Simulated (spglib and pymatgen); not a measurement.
Zn₃As₂ structure problem

An unreduced description of a crystal follows.

```xyz
40
Lattice="0.0000 -11.7593 11.7593 -17.6390 5.8797 5.8797 11.7593 0.0000 -11.7593" Properties=species:S:1:pos:R:3 pbc="T T T"
As    -1.2868    -8.0522     7.4605
As    -4.3357     0.7674     1.4717
As    -1.3959    -5.0032     4.5207
As     1.5439    -8.0522     4.5207
As     1.5439    -2.1725    -1.3590
As    -1.3959     0.6582    -1.3590
As    -4.3357    -2.1725     4.5207
As    -4.3357    -5.1123     7.5697
As    -4.3357    -8.0522    10.4004
As     4.4838     0.6582    -7.2386
As     1.5439     0.7674    -4.1897
As     1.5439    -5.1123     1.4717
As    -1.2868    -2.1725     1.5809
As     4.3747    -8.0522     1.5809
As     4.3747    -2.1725    -4.2988
As     4.4838    -5.0032    -1.3590
Zn     2.9529    -3.4653     0.3125
Zn     2.8368    -6.3807     3.1117
Zn     0.2511    -0.5010     0.0500
Zn     3.2154    -0.7635    -2.6518
Zn    -0.1275    -3.5815    -0.0661
Zn    -5.6286    -0.5010     3.1117
Zn    -8.5439     2.2982     3.2279
Zn    -0.1275    -6.6431     5.8135
Zn     0.2511     2.0357    -5.8296
Zn    -8.9226    -0.5010     5.9297
Zn     8.8326    -6.7593    -3.0304
Zn     0.1349    -0.8797    -3.0304
Zn    -2.9267    -0.8797     0.3125
Zn    -5.7447     2.4144     0.3125
Zn     6.0146    -0.8797    -5.5672
Zn    -8.9226    -3.8440     8.9914
Zn    -2.9267    -3.4653     2.8492
Zn    -0.1275    -9.4612     9.1076
Zn     0.2511    -3.8440     3.1117
Zn    -6.0072    -6.6431     9.1076
Zn     8.7164    -3.8440    -5.8296
Zn     6.0146    -3.4653    -3.0304
Zn     9.0951    -9.4612    -0.0661
Zn    -8.5439    -6.6431    11.6932
```

Determine the space group and list the independent atoms.

Cubic, point group m-3, Pearson symbol cI80; the primitive cell holds 40 atoms. Sites, in one of the equivalent choices of origin:

Space group Ia-3 (No. 206); a = b = c = 11.759 Å, α = β = γ = 90.00°

| atom | site | symmetry | x | y | z |
|---|---|---|---|---|---|
| Zn | 48e | 1 | 0.1099 | 0.3579 | 0.1198 |
| As | 8a | .-3. | 0.0000 | 0.0000 | 0.0000 |
| As | 24d | 2.. | 0.0000 | 0.2500 | 0.2593 |

Coordinates from mp-1196003 of the Materials Project (computed, not measured). By spglib and pymatgen, symprec 0.01 Å.
